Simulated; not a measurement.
# Stack of 2H-WS2 under 2H-WSSe, upper layer turned by 180° in a perpendicular field, part 4 of 4

What dipole does a perpendicular field induce in the stack of 2H-WS2 under 2H-WSSe, upper layer turned by 180°, and does the gap follow? A positive field points along +c.

Plane-wave DFT, PBE-D3(BJ), built-in PAW (the session's first sound run).

So far. Step 17 (Response at this level): The induced dipole is that of a conductor 10.52 Å thick. Step 18 (Same geometry, cutoff 500 eV, functional r2SCAN): The dipole is 0.0188 e·Å.

### 19. Same geometry, cutoff 500 eV, functional r2SCAN (run 2)

Level of this step: plane-wave DFT, r2SCAN, built-in PAW.

The same run in the opposite field.

input.yaml

```yaml
crystal:
  lattice:
    - [3.1867119167, 0.0, 0.0]
    - [-1.5933559583, 2.7597734744, 0.0]
    - [0.0, 0.0, 27.3998526772]
  atoms:
    - { symbol: S, position: [0.3333333333, 0.6666666667, 0.3284689194] }
    - { symbol: W, position: [0.0, 0.0, 0.3856200071] }
    - { symbol: S, position: [0.3333333333, 0.6666666667, 0.4427179217] }
    - { symbol: Se, position: [0.0, 0.0, 0.5516525902] }
    - { symbol: W, position: [0.3333333333, 0.6666666667, 0.6147860969] }
    - { symbol: S, position: [0.0, 0.0, 0.6715310806] }
kpoints:
  mp_grid: { grid: [6, 6, 1] }
hamiltonian:
  xc: r2scan
scf:
  occupations: { method: fermi_dirac, width: 0.02585 }
  convergence: { dr2_threshold: 1.0e-09 }
efield:
  axis: 3
  dipole_correction: true
  ramp_position: 0.97
  ramp_width: 0.06
  amplitude: -0.1
output:
  write_potential: true
  write_density: true
  volumetric_format: npy
```

The run is started by

```console
$ dft run input.yaml --threads 4 --pin off --max-ram 6144MiB --backend cpu --events-out ev --progress --plain --runs-dir out
```

Numbers of over 12 decimals in the logs are rounded to 6 here.

Log:

```text
[...]
Crystal: 6 atoms, lattice volume = 240.971 Å³
Basis set: ecut = 500 eV, 6069 PW (Γ), exchange–correlation on 96×96×800 points (64 copies of the dense FFT grid, shifted against one another)
Bands: 38, of which v1, the nominal top of the filled ones, is band 31 counted from 1 (30 counted from 0)
Symmetry: 6 space group operations
[...]
k-points: 7 of 36 (time reversal used)
[...]
k-point 0: bands = [... 27 lower, 1.0493, 1.0493, 1.7042, 2.2829, 4.7323, 4.7323, 4.8698, 4.8698, ... 3 higher]
  k-point 1: bands = [... 27 lower, 0.6044, 0.8291, 1.3980, 1.7806, 4.2727, 4.5283, 4.6534, 4.8917, ... 3 higher]
  k-point 2: bands = [... 27 lower, 0.0807, 0.4851, 0.9849, 1.0033, 4.3563, 4.3750, 4.8712, 4.9750, ... 3 higher]
  k-point 6: bands = [... 27 lower, -0.7327, -0.3493, 1.6506, 2.2362, 3.5892, 4.3364, 4.9582, 5.6783, ... 3 higher]
[key lines of the parts left out:]
SCF converged after 13 iterations
Free energy (F): -28995.025983 eV
Fermi energy:    2.930641 eV
Dipole field:    D = -0.061864 V/Å  (p = -0.082384 e·Å, saw-weighted, corrected)
```

The job ended after 4.9 s (4 threads of Intel Xeon Platinum 8488C (Sapphire Rapids), shared host; peak memory 0.99 GiB).

The dipole is -0.0824 e·Å.

### 20. Response at this level

This step: plane-wave DFT, r2SCAN, built-in PAW; response to a field along the normal, atoms held.

The induced dipole is that of a conductor 10.41 Å thick.

### 21. Same geometry, cutoff 420 eV, functional HSE06

This step: plane-wave DFT, HSE06, built-in PAW.

The geometry is kept and the functional is HSE06; other changes against the main runs: SCF threshold 1.0e-10 → 1.0e-09 eV, k-mesh 18×18×1 → 6×6×1 and no dispersion term, which doesn't act on the electrons.

Edit input.yaml of step 19 so:

```diff
@@ -15,3 +15,3 @@
 hamiltonian:
-  xc: r2scan
+  xc: hse06
 scf:
@@ -24,3 +24,3 @@
   ramp_width: 0.06
-  amplitude: -0.1
+  amplitude: 0.1
 output:
```

Log:

```text
[...]
Crystal: 6 atoms, lattice volume = 240.971 Å³
Basis set: ecut = 420 eV, 4747 PW (Γ)
Bands: 38, of which v1, the nominal top of the filled ones, is band 31 counted from 1 (30 counted from 0)
Symmetry: 6 space group operations
[...]
k-points: 7 of 36 (time reversal used)
[...]
k-point 0: bands = [... 27 lower, 0.8829, 0.8829, 1.4224, 2.1148, 4.9557, 4.9557, 5.0802]
  k-point 1: bands = [... 27 lower, 0.3825, 0.5250, 1.0394, 1.6153, 4.4284, 4.7142, 4.8668]
  k-point 2: bands = [... 27 lower, -0.2773, 0.0442, 0.7485, 0.7916, 4.5483, 4.5607, 5.1818]
  k-point 6: bands = [... 27 lower, -1.2670, -0.6860, 1.3459, 2.1498, 3.6449, 4.6451, 5.2381]
  guard bands above this table: 4 of the run's 38 bands. The solve was not asked for them (output.publish_guard_bands: true or output.eigenvalues: true publishes all)
[key lines of the parts left out:]
Free energy (F): -28954.389908 eV
Fermi energy:    2.898952 eV
Dipole field:    D = 0.012258 V/Å  (p = 0.016324 e·Å, saw-weighted, corrected)
```

Run time: 26 s. Hardware: 4 threads; peak memory 3.2 GiB.

A gap read on the k-mesh alone can miss the band edges.

The dipole is 0.0163 e·Å.

### 22. Same geometry, cutoff 420 eV, functional HSE06 (run 2)

The same run in the opposite field.

Edit input.yaml of step 21 so:

```diff
@@ -24,3 +24,3 @@
   ramp_width: 0.06
-  amplitude: 0.1
+  amplitude: -0.1
 output:
```

Log:

```text
[...]
Crystal: 6 atoms, lattice volume = 240.971 Å³
Basis set: ecut = 420 eV, 4747 PW (Γ)
Bands: 38, of which v1, the nominal top of the filled ones, is band 31 counted from 1 (30 counted from 0)
Symmetry: 6 space group operations
[...]
k-points: 7 of 36 (time reversal used)
[...]
--- Band table (eV; the first three rows and the last of 7) ---
  k-point 0: bands = [... 27 lower, 0.7896, 0.7896, 1.4397, 2.0701, 5.0493, 5.0493, 5.1788]
  k-point 1: bands = [... 27 lower, 0.2938, 0.4854, 1.1018, 1.5182, 4.5116, 4.8083, 4.9184]
  k-point 2: bands = [... 27 lower, -0.3175, 0.1147, 0.6480, 0.7011, 4.6053, 4.6553, 5.1523]
  k-point 6: bands = [... 27 lower, -1.2204, -0.7768, 1.4392, 2.0606, 3.7410, 4.5507, 5.2676]
[...]
[key lines of the parts left out:]
Free energy (F): -28954.396708 eV
Fermi energy:    2.907783 eV
Dipole field:    D = -0.063307 V/Å  (p = -0.084305 e·Å, saw-weighted, corrected)
```

Run time: 26 s. Hardware: 4 threads; peak memory 3.2 GiB.

The dipole is -0.0843 e·Å.

### 23. The series together

Times are for 4 threads of Intel Xeon Platinum 8488C (Sapphire Rapids), shared host. Results by setting:

```tsv
no.	functional	field	dipole along the normal (e·Å)	time	memory (GiB)
1	lda	0.1 V/Å	0.02181	2 s	0.59
2	lda	-0.1 V/Å	-0.08091	2 s	0.59
3	pbe	0.1 V/Å	0.01977	2 s	0.59
4	pbe	-0.1 V/Å	-0.08247	2.2 s	0.59
5	r2scan	0.1 V/Å	0.01882	5 s	0.99
6	r2scan	-0.1 V/Å	-0.08238	4.9 s	0.99
7	hse06	0.1 V/Å	0.01632	26 s	3.2
8	hse06	-0.1 V/Å	-0.08431	26 s	3.2
```

### 24. Response at this level

This step: plane-wave DFT, HSE06, built-in PAW; response to a field along the normal, atoms held.

The induced dipole is that of a conductor 10.35 Å thick.

### 25. A changed input: efield.ramp_width = 0.04

This step: plane-wave DFT, PBE-D3(BJ), built-in PAW.

A run with a changed input: it repeats the earlier run at 0.1 V/Å with efield.ramp_width from 0.06 to 0.04.

input.yaml, the sections that differ from step 22:

```yaml
kpoints:
  mp_grid: { grid: [18, 18, 1] }
  band_path:
    path: [[0, 0, 0], [0.5, 0, 0], [0.33333333, 0.33333333, 0], [0, 0, 0]]
    npoints: 16
hamiltonian:
  xc: pbe
  dispersion: d3bj
scf:
  occupations: { method: fermi_dirac, width: 0.02585 }
  convergence: { dr2_threshold: 1.0e-10 }
efield:
  axis: 3
  dipole_correction: true
  ramp_position: 0.97
  ramp_width: 0.04
  amplitude: 0.1
# crystal, output: as in step 22
```

Log:

```text
[...]
Crystal: 6 atoms, lattice volume = 240.971 Å³
Basis set: ecut = 420 eV, 4747 PW (Γ)
Bands: 38, of which v1, the nominal top of the filled ones, is band 31 counted from 1 (30 counted from 0)
Symmetry: 6 space group operations
[...]
k-points: 37 of 324 (time reversal used)
[...]
SCF iter   1: F=—  HF=-28952.374900 eV  |F-HF|=—  |Δ(HF+E_count)|=         —  Δρ=2.96e-2  dr2=2.79e0  ethr=3.10e-3  p=0.056 e·Å  D=4.24e-2 V/Å  ΔV_dip=-1.16 eV  dr2_dipole=8.88e-2  V_vac-E_F(+/−)=6.28/4.95 eV  ⟨swp⟩=10.8  Hψ=7136  notcnv=0
[...]
SCF iter  15: F=-28951.629961 eV  HF=-28951.629961 eV  |F-HF|=8.37e-11  |Δ(HF+E_count)|=  6.91e-11  Δρ=5.55e-8  dr2=2.36e-11  ethr=1.00e-12  p=0.019 e·Å  D=1.46e-2 V/Å  ΔV_dip=-0.40 eV  dr2_dipole=3.78e-13  V_vac-E_F(+/−)=5.86/3.76 eV  ⟨swp⟩=12.1  Hψ=4673  notcnv=0
SCF 1 converged in 15 iterations: F = -28951.629961 eV  dr2 = 2.36e-11
[...]
SCF converged after 15 iterations
Free energy (F): -28951.629961 eV
[...]
Internal energy: -28951.629961 eV  (E = F + TS)
E sigma→0 (E₀):  -28951.629961 eV
Fermi energy:    3.068577 eV
Dipole field:    D = 0.014631 V/Å  (p = 0.019484 e·Å, saw-weighted, corrected)
Work function:   not extracted (applied field tilts the vacuum); planar V_es + V_field profile in the machine report
[...]
--- Band table (eV; the first three rows and the last of 37) ---
  k-point 0: bands = [... 27 lower, 1.4167, 1.4167, 1.8946, 2.5096, 4.6685, 4.6685, 4.8260, 4.8260, ... 3 higher]
  k-point 1: bands = [... 27 lower, 1.3404, 1.3766, 1.9008, 2.4591, 4.6221, 4.7203, 4.7606, 4.7840, ... 3 higher]
  k-point 2: bands = [... 27 lower, 1.1539, 1.2888, 1.8298, 2.3098, 4.4679, 4.5784, 4.6527, 5.0251, ... 3 higher]
  k-point 36: bands = [... 27 lower, -0.4238, 0.0939, 1.7809, 2.5284, 3.5980, 4.5069, 4.9346, 5.7040, ... 3 higher]
```

The job ended after 12 s (4 threads; peak memory 0.8 GiB).

This step gave:

```
gap on the k-mesh                  : 1.070 eV
dipole along the normal            : 0.01948 e·Å
gap along the path                 : 1.070 eV
smallest direct gap along the path : 1.070 eV
gap, the smaller of path and mesh  : 1.070 eV
```

Electronic bands along the path, in eV, zero at the Fermi level of the run, which the smearing sets inside the gap:

```tsv
point	band 28	band 29	band 30	band 31	band 32	band 33	band 34	band 35
Γ	-1.65	-1.65	-1.17	-0.56	1.60	1.60	1.76	1.76
halfway	-2.28	-2.07	-1.99	-1.43	1.03	1.26	1.61	2.05
M	-2.57	-2.20	-1.50	-1.40	1.56	2.01	2.36	2.54
halfway	-3.21	-2.79	-1.72	-0.89	1.24	1.97	2.26	2.40
K	-3.49	-2.97	-1.29	-0.54	0.53	1.44	1.87	2.64
halfway	-2.51	-2.12	-1.99	-1.24	0.68	1.29	1.54	1.84
Γ	-1.65	-1.65	-1.17	-0.56	1.60	1.60	1.76	1.76
```

```tsv
quantity	this run	earlier run	difference
dipole along the normal (e·Å)	0.01948	0.01949	-2.9e-6
gap along the path (eV)	1.070	1.070	0
smallest direct gap along the path (eV)	1.070	1.070	0
gap on the k-mesh (eV)	1.070	1.070	7.2e-7
```

Nothing in the table moves by 0.01 in its unit (for the dipole 0.5 % and 5e-5 e·Å).

### 26. Varying the input: hamiltonian.hubbard and hamiltonian.dispersion = "d3bjatm"

This step: plane-wave DFT, PBE-D3(BJ), built-in PAW, but for the change named below.

Another changed input: it repeats the earlier run at 0.1 V/Å with hamiltonian.hubbard to sites: [species: W, l: d, u_eff: 1.0], double_counting: amf and hamiltonian.dispersion from d3bj to d3bjatm.

Edit input.yaml of step 25 so:

```diff
@@ -19,3 +19,4 @@
   xc: pbe
-  dispersion: d3bj
+  dispersion: d3bjatm
+  hubbard: { sites: [{ species: W, l: d, u_eff: 1.0 }], double_counting: amf }
 scf:
@@ -27,3 +28,3 @@
   ramp_position: 0.97
-  ramp_width: 0.04
+  ramp_width: 0.06
   amplitude: 0.1
```

Log:

```text
S: projections on atomic orbitals take those of the free atom [Ne] 3s2 3p4, of charge +0.00 (hamiltonian.pseudopotentials.projection_atoms); the dataset's partial waves leave at most 1.6e-7 of an orbital's norm unspanned inside its sphere
W: projections on atomic orbitals take those of the free atom [Kr 4d10 4f14] 5s2 5p6 5d4 6s2, of charge +0.00 (hamiltonian.pseudopotentials.projection_atoms); the dataset's partial waves leave at most 6.5e-5 of an orbital's norm unspanned inside its sphere
Se: projections on atomic orbitals take those of the free atom [Ar] 3d10 4s2 4p4, of charge +0.00 (hamiltonian.pseudopotentials.projection_atoms); the dataset's partial waves leave at most 2.3e-6 of an orbital's norm unspanned inside its sphere
[...]
Crystal: 6 atoms, lattice volume = 240.971 Å³
Basis set: ecut = 420 eV, 4747 PW (Γ)
Bands: 38, of which v1, the nominal top of the filled ones, is band 31 counted from 1 (30 counted from 0)
Symmetry: 6 space group operations
[...]
k-points: 37 of 324 (time reversal used)
[...]
SCF iter   1: F=—  HF=-28952.273353 eV  |F-HF|=—  |Δ(HF+E_count)|=         —  Δρ=2.96e-2  dr2=2.79e0  ethr=3.10e-3  p=0.056 e·Å  D=4.24e-2 V/Å  ΔV_dip=-1.16 eV  dr2_dipole=8.88e-2  V_vac-E_F(+/−)=6.28/4.95 eV  ⟨swp⟩=10.9  Hψ=7171  notcnv=0
[...]
SCF iter  15: F=-28951.543584 eV  HF=-28951.543584 eV  |F-HF|=2.55e-11  |Δ(HF+E_count)|=  4.73e-11  Δρ=6.10e-8  dr2=4.09e-11  ethr=1.00e-12  p=0.019 e·Å  D=1.46e-2 V/Å  ΔV_dip=-0.40 eV  dr2_dipole=1.03e-11  V_vac-E_F(+/−)=5.90/3.80 eV  ⟨swp⟩=12.0  Hψ=4440  notcnv=0
SCF 1 converged in 15 iterations: F = -28951.543584 eV  dr2 = 4.09e-11
[...]
SCF converged after 15 iterations
Free energy (F): -28951.543584 eV
[...]
Internal energy: -28951.543584 eV  (E = F + TS)
E sigma→0 (E₀):  -28951.543584 eV
Fermi energy:    3.006357 eV
Dipole field:    D = 0.014629 V/Å  (p = 0.019481 e·Å, saw-weighted, corrected)
Work function:   not extracted (applied field tilts the vacuum); planar V_es + V_field profile in the machine report
[...]
DFT+U double counting: amf (around mean field; hamiltonian.hubbard.double_counting)
--- Band table (eV; the first three rows and the last of 37) ---
  k-point 0: bands = [... 27 lower, 1.4108, 1.4108, 1.8363, 2.4513, 4.6644, 4.6644, 4.7955, 4.7955, ... 3 higher]
  k-point 1: bands = [... 27 lower, 1.3337, 1.3614, 1.8465, 2.4012, 4.6190, 4.6889, 4.7412, 4.7687, ... 3 higher]
  k-point 2: bands = [... 27 lower, 1.1445, 1.2599, 1.7787, 2.2533, 4.4383, 4.5733, 4.6211, 5.0214, ... 3 higher]
  k-point 36: bands = [... 27 lower, -0.4403, 0.0800, 1.7402, 2.4891, 3.5169, 4.4377, 4.9287, 5.6985, ... 3 higher]
Occupation matrices written to <dir>
```

Elapsed: 13 s, on 4 threads; peak memory 0.98 GiB; 50 s of CPU time.

This step gave:

| Property | Result |
| --- | --- |
| gap on the k-mesh | 1.028 eV |
| gap along the path | 1.028 eV |
| smallest direct gap along the path | 1.028 eV |
| gap, the smaller of path and mesh | 1.028 eV |

The electronic bands at the labelled points (eV, zero at the Fermi level of the run, which the smearing sets inside the gap):

```tsv
point	band 28	band 29	band 30	band 31	band 32	band 33	band 34	band 35
Γ	-1.60	-1.60	-1.17	-0.56	1.66	1.66	1.79	1.79
halfway	-2.25	-2.06	-1.95	-1.42	1.05	1.29	1.64	2.09
M	-2.54	-2.18	-1.48	-1.36	1.58	2.01	2.38	2.56
halfway	-3.17	-2.75	-1.70	-0.87	1.24	1.98	2.28	2.45
K	-3.45	-2.93	-1.27	-0.52	0.51	1.43	1.92	2.69
halfway	-2.48	-2.12	-1.95	-1.22	0.71	1.32	1.57	1.89
Γ	-1.60	-1.60	-1.17	-0.56	1.66	1.66	1.79	1.79
```

```tsv
quantity	this run	earlier run	difference
dipole along the normal (e·Å)	0.01948	0.01949	-5.2e-6
gap along the path (eV)	1.028	1.070	-0.042
smallest direct gap along the path (eV)	1.028	1.070	-0.042
gap on the k-mesh (eV)	1.028	1.070	-0.042
```

What moves beyond 0.01 in its unit (for the dipole 0.5 % and 5e-5 e·Å): gap along the path (-0.0418 eV), smallest direct gap along the path (-0.0418 eV) and gap on the k-mesh (-0.0418 eV).

### 27. Summary of results

```
gap without field                             : 1.15 eV
ionisation energy, upper face                 : 5.74 eV
electron affinity, upper face                 : 4.59 eV
step between the vacuum levels                : 0.651 eV
equivalent conductor thickness, atoms held    : 10.5 Å
equivalent conductor thickness, atoms relaxed : 10.5 Å
equivalent conductor thickness, LDA           : 10.6 Å
equivalent conductor thickness, PBE           : 10.5 Å
equivalent conductor thickness, r2SCAN        : 10.4 Å
equivalent conductor thickness, HSE06         : 10.4 Å
```

In words: The induced dipole equals that of a perfect conductor 10.52 Å thick, while the outer atoms lie 9.40 Å apart; an out-of-plane ε follows only once a thickness t is chosen, by 1 − 1/ε = 10.52 Å / t. The two faces differ: the vacuum level above lies 0.65 eV higher than the one below. The gap goes from 1.15 eV to 0.75 eV at 0.5 V/Å. Across the functionals the thickness runs from 10.35 to 10.57 Å; those runs use a coarser k-mesh, so they are to be compared with each other. With the field reversed the gap is 1.32 eV at -0.3 V/Å. Semilocal functionals give gaps that are too small, and excitons are not included. Spin-orbit coupling is left out, which matters for the bands of elements this heavy.

[Logs are printed without paths, hosts, clocks, repeated set-up lines and the standing remarks that a program may print on its own settings, such as how far it seeks lower states.]

[Hosts, paths, dates, database ids (printed as entryN), source tags and the programs' standing remarks are cut or masked in the printed files.]

[Maps of the electrostatic potential energy from the program leave out the sawtooth potential of an applied field or a dipole correction, so their vacuum need not be flat; planar profiles and work functions include it.]
